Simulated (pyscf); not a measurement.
Thermochemistry of product channels of H₃C–Al (SMILES [CH3][Al]) [singlet] + H• (SMILES [H]) on the doublet surface, in kcal/mol, from CCSD(T)/def2-TZVPP + ΔMP2(QZVPP) energies (ideal gas, 1 atm, RRHO with modes under 100 cm⁻¹ raised to 100, one conformer, R ln 2 for chiral ones without a mode under 150 cm⁻¹). Single points on ωB97X-D3(BJ)/def2-SVP structures (PySCF, gas phase). Correlated levels are frozen-core, on RHF or UHF. ΔMP2 is the change of the MP2 total energy from the triple- to the quadruple-zeta basis.

```json
[
 {"products": "[H₃C–AlH]• (SMILES [CH3][AlH])", "ΔE": "-49.1", "ΔH(298 K)": "-45.9", "ΔG(298 K)": "-39.9", "ΔG(1200 K)": "-20.4"},
 {"products": "AlH₂• (SMILES [AlH2]) + CH₂ (SMILES [CH2]) [triplet]", "ΔE": "?", "ΔH(298 K)": "+60.9", "ΔG(298 K)": "+57.0", "ΔG(1200 K)": "+46.1"},
 {"products": "•H₂C–AlH₂ (SMILES [CH2][AlH2])", "ΔE": "?", "ΔH(298 K)": "-33.6", "ΔG(298 K)": "-26.9", "ΔG(1200 K)": "-6.6"}
]
```

**Question.** Fill in the missing entries.

**Answer.** 
- AlH₂• (SMILES [AlH2]) + CH₂ (SMILES [CH2]) [triplet], ΔE: +64.1
- •H₂C–AlH₂ (SMILES [CH2][AlH2]), ΔE: -33.9

These are energies of the channels, which say nothing of barriers. The CCSD(T) − MP2 part came from the unnamed code, without density fitting, on the same reference.
